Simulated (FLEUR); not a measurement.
## How far to go with the basis cutoff: BeS (F-43m, 2 atoms in the cell)

```
CELL_PARAMETERS angstrom
      0.00000     2.42769     2.42769
      2.42769     0.00000     2.42769
      2.42769     2.42769     0.00000
ATOMIC_POSITIONS crystal
  Be 0.00000 0.00000 0.00000
  S  0.25000 0.25000 0.25000
```

Computed with PBE, all-electron FLAPW (FLEUR), scalar-relativistic valence run with FLEUR.

Base settings: Kmax = 4.6 1/bohr; GmaxXC = 13.8 1/bohr; xcFunctional = pbe; jspins = 1; l_soc = F; mode = hist; fermiSmearingEnergy = 0.00036749 Htr; mesh (inpgen div1-3) = 3 3 3; inpgen gamma flag = false; Gmax = 13.8 1/bohr.

Moved along: Gmax, GmaxXC.

The mesh stays at the base's, so the ladder's end is converged at best in this setting alone.

Only quantities that move along the ladder and can be compared are tabulated; the gap is left out on so coarse a mesh.

The starting cell has typed, rounded lattice constants, without a prior relaxation at this level. Its lattice was rescaled by up to half a per cent. Values depend on the basis (sphere radii, cutoffs, local orbitals), which need not be converged.

```tsv
Kmax	free energy less the last step's (meV/atom)
2.72 1/bohr	243.87
2.91 1/bohr	155.48
3.09 1/bohr	55.56
3.25 1/bohr	33.27
3.41 1/bohr	15.18
3.56 1/bohr	8.83
3.85 1/bohr	3.19
4.11 1/bohr	1.19
4.36 1/bohr	0.47
4.6 1/bohr	0.23
4.82 1/bohr	0.14
5.04 1/bohr	0.09
5.34 1/bohr	0.05
5.63 1/bohr	0.02
6.09 1/bohr	0.00
```

Coarsest Kmax that holds the free energy within 5 meV/atom of the last step, with all finer ones: 3.85 1/bohr; the step before is off by 8.8 meV/atom.
